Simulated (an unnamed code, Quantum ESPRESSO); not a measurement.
Code comparison for PbBrF (P1, 6 atoms in the cell)

Self-consistent single point.

```yaml
crystal:
  lattice:
    - [4.18506, 0.00000, 0.00000]
    - [0.00000, 4.18506, 0.00000]
    - [0.00000, 0.00000, 7.66234]
  atoms:
    - { symbol: Pb, position: [0.97602, 0.52317, 0.80846] }
    - { symbol: Pb, position: [0.50347, 0.01172, 0.17919] }
    - { symbol: Br, position: [0.50457, 0.98665, 0.64816] }
    - { symbol: Br, position: [0.00816, 0.51309, 0.35639] }
    - { symbol: F, position: [0.48375, 0.47153, 0.99898] }
    - { symbol: F, position: [0.02402, 0.99384, 0.00882] }
```

Shared settings, as the unnamed code writes them: kpoints.mp_grid.grid = 7 7 4; scf.occupations.method = fixed. Potentials and cutoffs stand in the table.

```tsv
code	model	pressure (GPa)	largest force (eV/Å)	gap on the mesh (eV)	cutoff
Quantum ESPRESSO	LDA (PZ), GBRV 1.5 ultrasoft (LDA) pseudopotentials	-3.30	0.498	2.315	40 Ry
unnamed code	LDA (PW92), PAW files made with PBE	-3.20	0.502	2.324	30.9 Ry
```

Size of the force on each atom (eV/Å): Sizes of forces hide their directions.

```tsv
code	Pb1	Pb2	Br3	Br4	F5	F6
Quantum ESPRESSO	0.188	0.463	0.272	0.254	0.489	0.498
unnamed code	0.194	0.481	0.270	0.252	0.493	0.502
```

Gaps are read on the mesh.

On the unnamed code's run: spin-orbit coupling is off.

The spread over the programs that give each value: pressure within 0.10 GPa; largest force within 0.004 eV/Å; gap on the mesh within 0.009 eV.

The unnamed code's pressure is given at a fixed set of plane waves, as the other plane-wave codes print theirs; with its correction for the finite basis it is -3.03 GPa. The same LDA comes in different parametrisations, which differ slightly.

On the base mesh (4 4 2) the same programs gave: the unnamed code pressure -3.20 GPa, gap on the mesh 2.323 eV; Quantum ESPRESSO pressure -3.30 GPa, gap on the mesh 2.314 eV.

The starting cell comes from a database of computed structures (which also holds hypothetical and non-ambient phases and stackings), without a prior relaxation at this level. Its atoms were displaced at random from the sites of space group no. 129.

Keys are those of the unnamed code.
